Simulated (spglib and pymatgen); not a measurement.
# CsNbN₂ in Fd-3m

Space group Fd-3m, origin choice 1 (No. 227); a = b = c = 8.962 Å, α = β = γ = 90.00°

```
atom  site  symmetry       x       y       z
----  ----  --------  ------  ------  ------
Cs      8a      -43m  0.0000  0.0000  0.0000
Nb      8b      -43m  0.5000  0.5000  0.5000
N      16d      .-3m  0.6250  0.6250  0.6250
```

In the conventional cell, repeated periodically, the N atom at (0.6250, 0.6250, 0.6250) of the first cell is removed; no atom relaxes.

Problem. What space group results, and how do the sites split?

Solution. Trigonal, point group -3m (order 12, from 48), Pearson symbol hR31. (No energy is implied.) Sites in one of the equivalent settings:

Space group R-3m, hexagonal axes (No. 166); a = 12.675 Å, b = 12.675 Å, c = 15.523 Å, α = 90.00°, β = 90.00°, γ = 120.00°

| atom | site | symmetry | x | y | z |
|---|---|---|---|---|---|
| Cs | 6c | 3m | 0.0000 | 0.0000 | 0.1250 |
| Cs | 18h | .m | 0.5000 | 0.5000 | 0.1250 |
| Nb | 18h | .m | 0.5000 | 0.5000 | 0.3750 |
| N | 9d | .2/m | 0.5000 | 0.5000 | 0.5000 |
| N | 18f | .2 | 0.0000 | 0.2500 | 0.0000 |
| N | 18h | .m | 0.1667 | 0.0833 | 0.3333 |
| Nb | 6c | 3m | 0.0000 | 0.0000 | 0.3750 |

Coordinates from mp-8978 of the Materials Project (computed, not measured). By spglib and pymatgen, symprec 0.01 Å.
